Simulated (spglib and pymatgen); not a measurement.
Space group P4₁22 (No. 91); a = b = 7.1532 Å, c = 8.7159 Å, α = β = γ = 90.00°

```tsv
atom	site	symmetry	x	y	z
Ag	4a	.2.	0.0000	0.7377	0.0000
Ag	4a	.2.	0.0000	0.1804	0.0000
Ag	4b	.2.	0.5000	0.2012	0.5000
Sb	4b	.2.	0.5000	0.7213	0.5000
O	8d	1	0.5163	0.3043	0.2304
O	8d	1	0.3043	0.0864	0.0162
```

Task: Treat the ions as point charges Ag +1, Sb +5, O -2: what are the Madelung potentials and the lattice sum per formula unit?

Result: Ewald energy -239.20 eV per Ag3SbO4 (-23079 kJ/mol). Potentials: Ag (4a at 0.000, 0.738, 0.000) -12.48 V, Ag (4a at 0.000, 0.180, 0.000) -12.51 V, Ag (4b) -12.63 V, Sb (4b) -48.84 V, O (8d at 0.516, 0.304, 0.230) 26.61 V, O (8d at 0.304, 0.086, 0.016) 22.53 V (zero of potential: the cell average). This is the point-charge term alone, without repulsion, polarisation or covalency.

Structure: Materials Project mp-1202934, relaxed with DFT. By spglib and pymatgen, symprec 0.01 Å.
